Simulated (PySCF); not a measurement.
Gas-phase reaction: 3 ethylsilane + C6H6 = 3 SiH2 + 4 C3H6 (propylene)

Energies from PySCF, thermal terms from the rigid-rotor harmonic-oscillator model, ideal gas at 1 bar. † marks an energy on the PBE0/def2-TZVP geometry and frequencies; other levels use their own. MP2 and CCSD(T) freeze the core. 6-31G* has spherical d functions here. All species are closed-shell singlets. MP2 isn't extrapolated to the basis-set limit; its ΔH°(298 K) is 978.0 kJ in def2-SVP and 995.6 kJ in def2-TZVPP. CCSD(T) isn't extrapolated to the basis-set limit. The harmonic model lacks anharmonicity and excited electronic states, which grow with temperature; levels with a mode under 35 cm⁻¹ are left out. Internal rotation in ethylsilane, C3H6 (propylene) is treated as a harmonic vibration of one conformer, which makes the entropy rough.

| level | ΔE electronic, kJ | ΔH°(298 K), kJ | ΔS°(298 K), J/K | ΔG°(1800 K), kJ |
|---|---|---|---|---|
| CCSD(T)/def2-SVP† | 897 | 872 | 518 | -19 |
| HF/6-31G* | 858 | 834 | 524 | -74 |
| HF/def2-TZVP† | 856 | 832 | 518 | -60 |
| M06-2X/def2-TZVP† | 937 | 912 | 518 | 21 |
| MP2/def2-SVP† | 1002 | 978 | 518 | 87 |
| MP2/def2-TZVPP† | 1020 | 996 | 518 | 104 |
| PBE/def2-SVP | 968 | 941 | 519 | 46 |
| PBE0/def2-SVP† | 1002 | 977 | 518 | 86 |
| r2SCAN/def2-TZVP† | 1016 | 991 | 518 | 100 |
| ωB97M-V/def2-TZVP† | 935 | 911 | 518 | 19 |
| ωB97X-V/def2-TZVP† | 986 | 962 | 518 | 71 |
ΔH° is lowest at HF/def2-TZVP† and highest at MP2/def2-TZVPP†. No reference value is set beside these.
